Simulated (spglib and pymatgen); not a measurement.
Space group P6₃/m (No. 176); a = b = 6.2691 Å, c = 3.5488 Å, α = β = 90.00°, γ = 120.00°

```csv
atom,site,symmetry,x,y,z
Tb,2c,-6..,0.3333,0.6667,0.2500
H,6h,m..,0.2759,0.1367,0.2500
O,6h,m..,0.3943,0.3108,0.2500
```

Task: List the strongest reflections for Fe Kα radiation (λ = 1.93735 Å).

Result: Simulated powder pattern, Fe Kα, λ = 1.93735 Å (kinematic, ideal powder, no thermal factors, no anomalous dispersion; the 30 strongest lines at most, above 1 %, up to 2θ = 90°):

| 2θ (°) | I/Imax (%) | hkl |
|---|---|---|
| 20.56 | 100 | (1 0 -1 0) |
| 36.00 | 73 | (1 1 -2 0) |
| 38.06 | 100 | (1 0 -1 1) |
| 41.81 | 17 | (2 0 -2 0) |
| 48.70 | 3.9 | (1 1 -2 1) |
| 53.39 | 67 | (2 0 -2 1) |
| 56.34 | 13 | (2 1 -3 0)+(1 2 -3 0) |
| 64.72 | 24 | (3 0 -3 0) |
| 66.09 | 60 | (2 1 -3 1)+(1 2 -3 1) |
| 66.17 | 10 | (0002) |
| 70.11 | 8.3 | (1 0 -1 2) |
| 76.35 | 11 | (2 2 -4 0) |
| 77.71 | 19 | (1 1 -2 2) |
| 80.08 | 6.1 | (3 1 -4 0)+(1 3 -4 0) |
| 81.42 | 5.4 | (2 0 -2 2) |
| 88.66 | 22 | (1 3 -4 1)+(3 1 -4 1) |

Structure: Materials Project mp-24121, relaxed with DFT. (spglib and pymatgen; tolerance 0.01 Å.)
